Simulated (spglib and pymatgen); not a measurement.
## Sc₂Mn₁₂GaGe₁₁ in P-6m2

Space group P-6m2 (No. 187); a = 5.103 Å, b = 5.103 Å, c = 16.279 Å, α = 90.00°, β = 90.00°, γ = 120.00°

```csv
atom,site,symmetry,x,y,z
Sc,2i,3m.,0.6667,0.3333,0.2495
Mn,6n,.m.,0.1674,0.3347,0.3733
Mn,6n,.m.,0.1665,0.3330,0.1244
Ga,1b,-6m2,0.0000,0.0000,0.5000
Ge,2g,3m.,0.0000,0.0000,0.2492
Ge,2h,3m.,0.3333,0.6667,0.2488
Ge,2i,3m.,0.6667,0.3333,0.4188
Ge,2i,3m.,0.6667,0.3333,0.0807
Ge,1a,-6m2,0.0000,0.0000,0.0000
Ge,1d,-6m2,0.3333,0.6667,0.5000
Ge,1c,-6m2,0.3333,0.6667,0.0000
```

**Question.** Decompose the zone-centre vibrations into irreducible representations and say which are IR or Raman active.

**Answer.** Point group -6m2, 26 atoms in the primitive cell, 78 modes. Γ = 9A1' + 2A2' + 15E' + 2A1'' + 13A2'' + 11E''. Acoustic: E' + A2''. IR active: 14E' + 12A2''. Raman active: 9A1' + 14E' + 11E''. Silent: 2A2' + 2A1''. (Labels as in phonopy's character tables, standard setting.)

Coordinates from mp-1219700 of the Materials Project (computed, not measured). Worked out with spglib and pymatgen to 0.01 Å.
